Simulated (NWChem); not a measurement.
```tsv
	SMILES	formula	geometry optimised at
A	[MgH][SiH3]	MgSiH4	PBE-D3(BJ)/def2-SVP
B	ClC(Br)Br	CHBr2Cl	PBE-D3(BJ)/def2-SVP
C	[OH][Ga]([SH])[SH]	GaH3S2O	PBE0/def2-SVP
D	[SiH3]C(=C)F	C2H5FSi	PBE-D3(BJ)/def2-SVP
```

Problem. Rank by dipole moment, lowest first, as NWChem gives it at Hartree-Fock/6-31G*. Flexible species stand in one conformer each, which need not be the lowest.

Solution. A (0.73 D), B (1.22 D), D (1.63 D), C (2.48 D)
